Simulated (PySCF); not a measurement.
Gas-phase reaction: 5 SiHCl3 + 2 Si2H5 ⇌ 3 SiH2Cl2 + 3 H3SiSiCl3

Computed with PySCF and rigid-rotor harmonic-oscillator thermochemistry at 1 bar. † marks an energy on the PBE0/def2-TZVP geometry and frequencies. MP2 freezes the core. Open shells (unrestricted): Si2H5 (multiplicity 2); the rest are closed-shell singlets. B3LYP is the form with VWN-RPA correlation. Si2H5, H3SiSiCl3: computed as isolated molecules; such fragments, hydroxides, amides, oligomers or adducts are transient or little studied in the gas. MP2 isn't extrapolated to the basis-set limit; its ΔH°(298 K) is -262.9 kJ in def2-SVP and -289.2 kJ in def2-TZVPP. The harmonic model lacks anharmonicity and excited electronic states, which grow with temperature; levels with a mode under 35 cm⁻¹ are left out. Internal rotation in Si2H5, H3SiSiCl3 is treated as a harmonic vibration of one conformer, which makes the entropy rough.

ΔH° and ΔS° at 298 K: B3LYP/def2-TZVP† -269 kJ, -166 J/K; HF/def2-TZVP† -206 kJ, -166 J/K; MP2/def2-SVP† -263 kJ, -166 J/K; PBE/def2-TZVP† -273 kJ, -166 J/K; r2SCAN/def2-TZVP† -263 kJ, -166 J/K.

Question: With the heat capacities included, give log10 K (1 bar) at 600, 1000, 1600, 1800, 2000 K from B3LYP/def2-TZVP†, HF/def2-TZVP†, MP2/def2-SVP†, PBE/def2-TZVP†, r2SCAN/def2-TZVP†.

Answer: 
```csv
T (K),B3LYP/def2-TZVP†,HF/def2-TZVP†,MP2/def2-SVP†,PBE/def2-TZVP†,r2SCAN/def2-TZVP†
600,14.9,9.4,14.3,15.2,14.3
1000,5.7,2.4,5.4,5.9,5.4
1600,0.7,-1.4,0.5,0.8,0.5
1800,-0.2,-2.1,-0.4,-0.2,-0.4
2000,-1.0,-2.6,-1.1,-0.9,-1.1
```
